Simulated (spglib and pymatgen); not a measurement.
Simulated powder pattern, Cu Kα, λ = 1.54184 Å (kinematic, ideal powder, no thermal factors, no anomalous dispersion; the 14 strongest lines at most, above 1 %, up to 2θ = 90°):

```tsv
2θ (°)	I/Imax (%)
24.98	30
25.98	66
26.19	100
26.25	47
27.37	54
27.62	52
28.12	33
30.85	75
31.60	83
31.68	56
33.54	47
34.46	32
38.98	30
39.26	32
```

Question: Which structure gives this pattern?
(A) Tl2Hg3Te4, C2/c (No. 15), a = 13.2267 Å, b = 7.4964 Å, c = 14.3107 Å, α = γ = 90.00°, β = 116.46°
(B) MnTlI3, Pnma (No. 62), a = 10.2400 Å, b = 4.3229 Å, c = 16.4310 Å, α = β = γ = 90.00°
(C) Tl2TeBr6, P4/mnc (No. 128), a = b = 7.3810 Å, c = 11.1199 Å, α = β = γ = 90.00°
(D) Tl2TeI6, P2₁/c (No. 14), a = 7.9163 Å, b = 8.5151 Å, c = 13.7559 Å, α = γ = 90.00°, β = 124.59°

Answer: D, Tl2TeI6, P2₁/c (No. 14), a = 7.9163 Å, b = 8.5151 Å, c = 13.7559 Å, α = γ = 90.00°, β = 124.59°

Other candidates: Tl2TeBr6, DFT-relaxed, Materials Project mp-31076; Tl2Hg3Te4, DFT-relaxed, Materials Project mp-1190100; MnTlI3, DFT-relaxed, Materials Project mp-23443.

Coordinates from mp-31077 of the Materials Project (computed, not measured). Analysis: spglib and pymatgen, 0.01 Å.
